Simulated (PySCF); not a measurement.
Gas-phase reaction: 6 CH3SiH2 → 3 Si2H6 + 2 C3H6 (cyclic)

Energies from PySCF, thermal terms from the rigid-rotor harmonic-oscillator model, ideal gas at 1 bar. † marks an energy on the PBE0/def2-TZVP geometry and frequencies; other levels use their own. CCSD(T) freezes the core. Open shells (unrestricted): CH3SiH2 (multiplicity 2); the rest are closed-shell singlets. B3LYP is the form with VWN-RPA correlation. CH3SiH2: computed as isolated molecules; such fragments, hydroxides, amides, oligomers or adducts are transient or little studied in the gas. CCSD(T) isn't extrapolated to the basis-set limit.

```tsv
level	ΔH°(298 K), kJ
B3LYP/def2-TZVP†	-479
BLYP/def2-TZVP†	[?]
CCSD(T)/def2-SVP†	-522
CCSD(T)/def2-TZVPP†	[?]
HF/def2-TZVP†	-303
PBE/def2-TZVP†	-487
PBE0/def2-QZVP†	-482
PBE0/def2-TZVP	[?]
r2SCAN/def2-TZVP†	-444
ωB97M-V/def2-TZVP†	-543
ωB97X-V/def2-TZVP†	[?]
```

Q: Some entries are withheld; supply them.

A: 
- BLYP/def2-TZVP†, ΔH°(298 K), kJ: -463
- CCSD(T)/def2-TZVPP†, ΔH°(298 K), kJ: -513
- PBE0/def2-TZVP, ΔH°(298 K), kJ: -488
- ωB97X-V/def2-TZVP†, ΔH°(298 K), kJ: -568
